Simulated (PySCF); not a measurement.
Gas-phase reaction: 3 GeHCl + 2 H2 = Ge2H6 + GeHCl3

Computed with PySCF and rigid-rotor harmonic-oscillator thermochemistry at 1 bar. † marks an energy on the PBE0/def2-TZVP geometry and frequencies. MP2 and CCSD(T) freeze the core. All species are closed-shell singlets. Ge: all electrons, no relativistic terms. GeHCl: computed as isolated molecules; such fragments, hydroxides, amides, oligomers or adducts are transient or little studied in the gas. MP2 isn't extrapolated to the basis-set limit; its ΔH°(298 K) is -445.0 kJ in def2-SVP and -437.7 kJ in def2-TZVPP. CCSD(T) isn't extrapolated to the basis-set limit; its ΔH°(298 K) is -400.1 kJ in def2-SVP and -407.7 kJ in def2-TZVPP. The harmonic model lacks anharmonicity and excited electronic states, which grow with temperature; levels with a mode under 35 cm⁻¹ are left out. Internal rotation in Ge2H6 is treated as a harmonic vibration of one conformer, which makes the entropy rough.

ΔH° and ΔS° at 298 K: CCSD(T)/def2-SVP† -400 kJ, -425 J/K; CCSD(T)/def2-TZVPP† -408 kJ, -425 J/K; MP2/def2-SVP† -445 kJ, -425 J/K; PBE/def2-TZVP† -339 kJ, -425 J/K; PBE0/def2-SVP† -415 kJ, -425 J/K.

With the heat capacities included, give log10 K (1 bar) at 500, 600, 1200, 1400, 1800 K from CCSD(T)/def2-SVP†, CCSD(T)/def2-TZVPP†, MP2/def2-SVP†, PBE/def2-TZVP†, PBE0/def2-SVP†.


```
T (K)  CCSD(T)/def2-SVP†  CCSD(T)/def2-TZVPP†  MP2/def2-SVP†  PBE/def2-TZVP†  PBE0/def2-SVP†
-----  -----------------  -------------------  -------------  --------------  --------------
500                 19.6                 20.4           24.2            13.1            21.1
600                 12.6                 13.2           16.5             7.2            13.9
1200                -4.7                 -4.3           -2.7            -7.3            -4.0
1400                -7.0                 -6.7           -5.3            -9.3            -6.5
1800               -10.1                 -9.9           -8.8           -11.9            -9.7
```
